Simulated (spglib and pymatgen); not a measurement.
LaY(Co4B)2: one structure

The cell below is in an arbitrary setting: basis, origin, orientation and order of atoms are not standard.

```
LaY(Co4B)2
1.0
   -5.04324     0.00000     0.00000
   -5.04324     0.00000     6.86372
   -2.52162     4.36757     0.00000
B Co La Y
2 8 1 1
Direct
  0.42413   0.71911   0.29919
  0.75746   0.71911   0.63252
  0.79987   0.51003   0.96585
  0.92413   0.21911   0.29919
  0.38171   0.92819   0.46585
  0.88171   0.92819   0.46585
  0.38171   0.92819   0.96585
  0.79987   0.51003   0.46585
  0.29987   0.51003   0.46585
  0.25746   0.21911   0.63252
  0.59079   0.21911   0.96585
  0.09079   0.71911   0.96585
```

Task: What is the symmetry of this crystal? Give space group, standard cell and sites.

Result: Hexagonal, point group 6/mmm, Pearson symbol hP12; the primitive cell holds 12 atoms. Sites, in one of the equivalent choices of origin:

Space group P6/mmm (No. 191); a = b = 5.043 Å, c = 6.864 Å, α = β = 90.00°, γ = 120.00°

| atom | site | symmetry | x | y | z |
|---|---|---|---|---|---|
| La | 1a | 6/mmm | 0.0000 | 0.0000 | 0.0000 |
| Y | 1b | 6/mmm | 0.0000 | 0.0000 | 0.5000 |
| Co | 6i | 2mm | 0.5000 | 0.5000 | 0.2909 |
| Co | 2c | -6m2 | 0.3333 | 0.6667 | 0.0000 |
| B | 2d | -6m2 | 0.3333 | 0.6667 | 0.5000 |

Structure: Materials Project mp-1222740, relaxed with DFT. By spglib and pymatgen, symprec 0.01 Å.
